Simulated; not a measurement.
## Step by step: formation energy of CdO (wurtzite, P6₃mc) from the elements

This concerns the formation energy of CdO (wurtzite, P6₃mc) from the elements. Reaction: Cd (hcp) + 1/2 O2 (gas) → CdO (wurtzite). Negative: the products are lower in energy. The value is per atom of the solid.

CdO (wurtzite, P6₃mc), 4 atoms in the cell, strained: lattice held at the given values; this is a cell whose start was taken from, or built on, an entry of a structure database, and that this text hasn't matched to a measured one. Conventional cell: a = 3.644 Å, b = 3.644 Å, c = 5.728 Å, α = 90.00°, β = 90.00°, γ = 120.00°.

The program with PAW potentials; structures come from PBE relaxations, nuclei static, no net charge. The program runs with its default PAW set. Other levels take these structures. The lattices are those relaxed with PBE or held as stated, so at other levels the solids can be strained, which adds to the spread. A dispersion term (D3(BJ), or D4 for r2SCAN) was computed beside these levels and is taken off wherever the name lacks it. The PAW files were made for PBE and serve at the other functionals too. Space groups of crystals are read within 0.01 Å.

Total energies of the cells in eV, at zero smearing width. They compare only within one column; the weights balance every element.

| cell | atoms | weight | PBE | LDA |
|---|---|---|---|---|
| CdO (wurtzite) | 4 | +1 | -17642.85729 | -17345.10868 |
| Cd (hcp) | 2 | −1 | -16508.90748 | -16235.64022 |
| O2 (gas) | 2 | −1 | -1129.93688 | -1104.69203 |

PBE: (-17642.85729) − (-16508.90748) − (-1129.93688) = -4.013 eV; dividing by 4 atoms gives -1.00 eV/atom.

LDA: (-17345.10868) − (-16235.64022) − (-1104.69203) = -4.776 eV; dividing by 4 atoms gives -1.19 eV/atom.

What follows from the PBE value: A formula unit of CdO has 2 atoms, so it forms with -1.0032 × 2 = -2.006 eV, or -193.5 kJ/mol at 96.485 kJ/mol per eV.
